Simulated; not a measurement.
A self-consistent single point of LiCuS2 (Pnnm, 8 atoms in the cell) with the unnamed code.

Level of theory: HSE06, default PAW files made with PBE (plane waves; the unnamed code).

```
CELL_PARAMETERS angstrom
      5.85398     0.00000     0.00000
      0.00000     6.53017     0.00000
      0.00000     0.00000     3.31188
ATOMIC_POSITIONS crystal
  Li 0.00000 0.50000 0.50000
  Li 0.50000 0.00000 0.00000
  Cu 0.00000 0.00000 0.00000
  Cu 0.50000 0.50000 0.50000
  S  0.18406 0.85406 0.50000
  S  0.81594 0.14594 0.50000
  S  0.68406 0.64594 0.00000
  S  0.31594 0.35406 0.00000
```

Reference input (self-consistent single point, DFT, HSE06, plane waves, default PAW files made with PBE): basis.ecutwfc = 420 eV; kpoints.mp_grid.grid = 3 3 5; hamiltonian.xc = hse06; hamiltonian.pseudopotentials = {kind: paw} (the program's default PAW files); scf.occupations.method = fixed. This run's input differs from it in these lines:

Input for the unnamed code:
```diff
@@ -16,3 +16,3 @@
 basis:
-  ecutwfc: 420.0
+  ecutwfc: 250.0
 kpoints:
```

The program printed (abridged):

```
   [... inner SCF lines left out ...]
SCF 1 stopped early in 7 iterations: F = -17266.634641 eV  dr2 = 6.24e-6
Functional: x = pbe(κ = 0.804, μ = 0.2195149727645171) + 0.25 (exact − pbe) at short range (hse, ω = 0.20786987370883472 Å⁻¹), c = pbe(β = 0.06672455060314922); HSE06 as pw.x's `hse` composes it (authors' and Libxc's form: `xc: wpbeh`)
Exchange kernel: α = 0.2500, screened, ω = 0.2079 Å⁻¹, Wigner–Seitz truncation, v(0) = 1041.2608 eV·Å³, q-mesh 3×3×5, nearest image of the exchange supercell L = 16.56 Å, pair-density grid 30×32×18, without the augmentation charges, whose exchange [...]
   [... lines left out ...]
hybrid outer 2: dexx = +2.069e-6 eV, tail = 9.00e-8 eV, Δε = 4.90e-3 eV (about 1.64e-4 eV left of the loop's levels), ΔF = 2.87e-3 eV/Å (tail 8.48e-4)
Exchange kernel: α = 0.2500, screened, ω = 0.2079 Å⁻¹, Wigner–Seitz truncation, v(0) = 1041.2608 eV·Å³, q-mesh 3×3×5, nearest image of the exchange supercell L = 16.56 Å, pair-density grid 30×32×18, without the augmentation charges, whose exchange [...]
SCF 4 converged in 3 iterations: F = -17267.153553 eV  dr2 = 3.38e-10
hybrid outer 3: dexx = +3.905e-9 eV, tail = 1.11e-9 eV, Δε = 8.31e-5 eV (about 1.50e-5 eV left of the loop's levels), ΔF = 2.74e-5 eV/Å (tail 5.91e-5)
hybrid SCF converged: 3 outer / 17 inner (+7 warm-up), last move |dexx| = 3.91e-9 eV, tail = 1.11e-9 eV
Stability not checked (fock_operator)
Free energy (F): -17267.153553 eV
Frozen-core exchange: fock
Internal energy: -17267.153553 eV  (E = F + TS)
E sigma→0 (E₀):  -17267.153553 eV
Fermi energy:    6.556819 eV
--- Forces (eV/Å), atoms counted from 1 ---
  atom   1  Li     0.00000000     0.00000000     0.00000000
  atom   2  Li     0.00000000    -0.00000000     0.00000000
  atom   3  Cu    -0.00000000     0.00000000     0.00000000
  atom   4  Cu     0.00000000     0.00000000     0.00000000
   [... lines left out ...]
  atom   8  S     -0.13745273    -0.07912198     0.00000000
--- Stress (GPa, compression-positive) ---
        2.711869       0.000000       0.000000
        0.000000       2.510736       0.000000
        0.000000       0.000000       4.601337
  P = ⅓ Tr σ = 3.2746 GPa (32.746 kbar)
  The stress holds the Pulay correction. Without it, at fixed plane waves, as pw.x and ABINIT print it: P = -39.2756 GPa
```

The run converged, with 24 iterations in all over 4 SCF loops. Against the reference run the free energy rises by 638 meV/atom, the pressure goes from 3.14 to 3.27 GPa, the largest force goes from 0.174 to 0.159 eV/Å and the gap on the mesh goes from 1.101 to 0.954 eV.

The starting cell comes from a database of computed structures (which also holds hypothetical and non-ambient phases and stackings), without a prior relaxation at this level. Its lattice was rescaled by a random factor within 2.5 % of one. The unnamed code's pressure includes its estimate of the finite-basis (Pulay) stress. Without the estimate this run gives -39.28 GPa. The cutoff lies below the one recommended for these files.

Cost on one core of a shared machine: roughly 70 s.
